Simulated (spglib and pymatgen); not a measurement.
# Yb$_{3}$Sn$_{5}$ structure problem

```
CELL_PARAMETERS angstrom
      5.07490    -4.12685     0.00000
      5.07490     4.12685     0.00000
      0.00000     0.00000    10.51027
ATOMIC_POSITIONS crystal
  Yb 0.87614 0.12386 0.25000
  Yb 0.12386 0.87614 0.75000
  Yb 0.29401 0.29401 0.50000
  Yb 0.70599 0.70599 0.50000
  Yb 0.70599 0.70599 0.00000
  Yb 0.29401 0.29401 0.00000
  Sn 0.42900 0.99824 0.25000
  Sn 0.57100 0.00176 0.75000
  Sn 0.99824 0.42900 0.75000
  Sn 0.00176 0.57100 0.25000
  Sn 0.19513 0.80487 0.04488
  Sn 0.80487 0.19513 0.95512
  Sn 0.80487 0.19513 0.54488
  Sn 0.19513 0.80487 0.45512
  Sn 0.48168 0.51832 0.25000
  Sn 0.51832 0.48168 0.75000
```

Q: Give it as an XYZ file.

A: 
```xyz
16
Lattice="5.0749 -4.1269 0.0000 5.0749 4.1269 0.0000 0.0000 0.0000 10.5103" Properties=species:S:1:pos:R:3 pbc="T T T"
Yb     5.0749    -3.1046     2.6276
Yb     5.0749     3.1046     7.8827
Yb     2.9841     0.0000     5.2551
Yb     7.1657     0.0000     5.2551
Yb     7.1657     0.0000     0.0000
Yb     2.9841     0.0000     0.0000
Sn     7.2431     2.3492     2.6276
Sn     2.9067    -2.3492     7.8827
Sn     7.2431    -2.3492     7.8827
Sn     2.9067     2.3492     2.6276
Sn     5.0749     2.5163     0.4717
Sn     5.0749    -2.5163    10.0386
Sn     5.0749    -2.5163     5.7268
Sn     5.0749     2.5163     4.7834
Sn     5.0749     0.1512     2.6276
Sn     5.0749    -0.1512     7.8827
```

The structure is the DFT-relaxed one (GGA, GGA+U or r2SCAN) of Materials Project entry mp-1190232. Analysis: spglib and pymatgen, 0.01 Å.
